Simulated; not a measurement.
Input (B3LYP/LANL2DZ): The .json file is the Basis Set Exchange's LANL2DZ.

Input for the program:
```yaml
crystal:
  periodic: [false, false, false]
  atoms:
    - {symbol: Si, position_ang: [-0.00000000, -0.00000000, -0.63346213]}
    - {symbol: F, position_ang: [0.00000000, 0.00000000, 0.98538554]}
basis:
  gaussian:
    orbitals: LANL2DZ.json
hamiltonian:
  xc: {name: B3LYP}
magnetization: {spin_polarized: true, initial_magnetization: 1}
relax: {f_tol: 0.003, max_steps: 120}
```

Question: What final total energy does it give?

Answer: -103.69785 Eh.
